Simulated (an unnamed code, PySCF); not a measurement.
Gas-phase reaction (SMILES): COB(F)F [difluoro(methoxy)borane] + N (NH3) -> NB(F)F + CO (CH4O); ammonia cleaves one B-O bond, a model of a ligand-exchange step.

Geometries: B3LYP-D3(BJ)/def2-TZVP minima from the unnamed code, one conformer each, not searched for the lowest. Valence correlation only, unless marked. No spin-orbit coupling. Non-relativistic. Basis-set limits of correlation are two-point, X^-3; Hartree-Fock from the larger set. [CCSD(T)-MP2]/basis is that difference in the basis named. Thermal terms are rigid-rotor harmonic-oscillator values from B3LYP-D3(BJ) frequencies (unnamed code or PySCF) at 298.15 K and 1 atm. 1 Eh = 627.5095 kcal/mol.

```
species    E, RI-MP2/CBS(aug-cc-pVTZ,aug-cc-pVQZ)+[CCSD(T)-MP2]/aug-cc-pVTZ (unnamed code) (Eh)  E, wB97M-V/def2-TZVPD (unnamed code) (Eh)  H - E (Eh)  G - E (Eh)
---------  ------------------------------------------------------------------------------  -----------------------------------  ----------  ----------
COB(F)F                                                                        -339.57455                           -339.88898     0.05906     0.02296
N (NH3)                                                                         -56.50756                            -56.55014     0.03799     0.01614
NB(F)F                                                                         -280.45847                           -280.71501     0.04174     0.01090
CO (CH4O)                                                                      -115.61566                           -115.71687     0.05533     0.02827
```

Q: Work out ΔE and ΔH, ΔG, ΔS and the equilibrium constant at 298.15 K at the first level, then ΔH at the second.

A: 
1. ΔE = [(-280.45847) + (-115.61566)] - [(-339.57455) + (-56.50756)] = 0.00798 Eh = 5.0 kcal/mol at RI-MP2/CBS(aug-cc-pVTZ,aug-cc-pVQZ)+[CCSD(T)-MP2]/aug-cc-pVTZ.
2. The terms H - E add up to 0.00002 Eh, so ΔH = (0.00798 + (0.00002))×627.5095 = 5.0 kcal/mol.
3. The terms G - E add up to 0.00007 Eh, so ΔG = 5.1 kcal/mol, and ΔS = (0.00002 - (0.00007))×627509.5/298.15 = -0.1 cal/(mol K).
4. log10 K = -ΔG/(RT ln 10) = -3.7, with RT ln 10 = 1.3642 kcal/mol.
5. At wB97M-V/def2-TZVPD the same steps give ΔE = 4.5 and ΔH = 4.6 kcal/mol, a shift of -0.4 from the first level.
6. These values are not checked against measurement here, since the tables used lack a sound gas-phase enthalpy of formation for at least one species.
